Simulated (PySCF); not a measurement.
Gas-phase reaction: 3 HBr + BH = BBr3 + 2 H2

Method: PySCF energies plus ideal-gas RRHO corrections (1 bar). † marks an energy on the PBE0/def2-TZVP geometry and frequencies; other levels use their own. MP2 freezes the core. All species are closed-shell singlets. B3LYP is the form with VWN-RPA correlation. Br: all electrons, no relativistic terms. MP2 isn't extrapolated to the basis-set limit; its ΔH°(298 K) is -577.7 kJ in def2-SVP and -583.7 kJ in def2-TZVPP. The harmonic model lacks anharmonicity and excited electronic states, which grow with temperature; levels with a mode under 35 cm⁻¹ are left out.

```
level               ΔE electronic, kJ  ΔH°(298 K), kJ  ΔS°(298 K), J/K  ΔG°(1000 K), kJ
------------------  -----------------  --------------  ---------------  ---------------
B3LYP/def2-TZVP†                 -536            -531             -182             -356
BLYP/def2-TZVP†                  -534            -529             -182             -354
M06-2X/def2-TZVP†                -569            -563             -182             -388
MP2/def2-TZVPP†                  -589            -584             -182             -408
PBE/def2-SVP                     -596            -591             -181             -417
PBE0/def2-TZVP                   -573            -567             -182             -392
ωB97X-V/def2-TZVP†               -556            -551             -182             -375
```
ΔH° is lowest at PBE/def2-SVP and highest at BLYP/def2-TZVP†. No reference value is set beside these.
